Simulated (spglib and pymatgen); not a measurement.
# Nb$_{4}$Cr$_{2}$Si$_{5}$: a form to analyse

This cell was written in a non-standard basis with a shifted origin.

```yaml
crystal:
  lattice:
    - [10.61197, 12.97300, -6.84649]
    - [3.64456, 8.19993, -2.75175]
    - [12.21912, 7.91100, 0.89219]
  atoms:
    - { symbol: Cr, position: [0.42371, 0.05678, 0.59776] }
    - { symbol: Cr, position: [0.69751, 0.66988, 0.21086] }
    - { symbol: Cr, position: [0.92371, 0.05678, 0.59776] }
    - { symbol: Cr, position: [0.19751, 0.66988, 0.21086] }
    - { symbol: Nb, position: [0.18909, 0.67121, 0.71219] }
    - { symbol: Nb, position: [0.94365, 0.54393, 0.58491] }
    - { symbol: Nb, position: [0.73385, 0.83349, 0.87447] }
    - { symbol: Nb, position: [0.17757, 0.18273, 0.22371] }
    - { symbol: Nb, position: [0.46097, 0.60637, 0.64735] }
    - { symbol: Nb, position: [0.38737, 0.89317, 0.93415] }
    - { symbol: Nb, position: [0.66025, 0.12029, 0.16127] }
    - { symbol: Nb, position: [0.93213, 0.05545, 0.09643] }
    - { symbol: Si, position: [0.29038, 0.85150, 0.89248] }
    - { symbol: Si, position: [0.83771, 0.51581, 0.55679] }
    - { symbol: Si, position: [0.83084, 0.87516, 0.91614] }
    - { symbol: Si, position: [0.81061, 0.36333, 0.90431] }
    - { symbol: Si, position: [0.50183, 0.35169, 0.39267] }
    - { symbol: Si, position: [0.61939, 0.37497, 0.41595] }
    - { symbol: Si, position: [0.91862, 0.28738, 0.32836] }
    - { symbol: Si, position: [0.31061, 0.36333, 0.90431] }
    - { symbol: Si, position: [0.20260, 0.43928, 0.48026] }
    - { symbol: Si, position: [0.28351, 0.21085, 0.25183] }
```

**Question.** Find the space group, the conventional cell and the occupied Wyckoff positions.

**Answer.** Orthorhombic, point group mmm, Pearson symbol oI44; the primitive cell holds 22 atoms. Sites, in one of the equivalent choices of origin:

Space group Ibam (No. 72); a = 7.8928 Å, b = 16.2939 Å, c = 4.9587 Å, α = 90.00°, β = 90.00°, γ = 90.00°

```
atom  site  symmetry       x       y       z
----  ----  --------  ------  ------  ------
Nb      8j       ..m  0.2558  0.0636  0.0000
Nb      8j       ..m  0.3864  0.3566  0.0000
Cr      8g       .2.  0.0000  0.3065  0.2500
Si      4a       222  0.0000  0.0000  0.2500
Si      8j       ..m  0.0821  0.4296  0.0000
Si      8j       ..m  0.2061  0.2179  0.0000
```

Structure: Materials Project mp-3276, relaxed with DFT. Worked out with spglib and pymatgen to 0.01 Å.
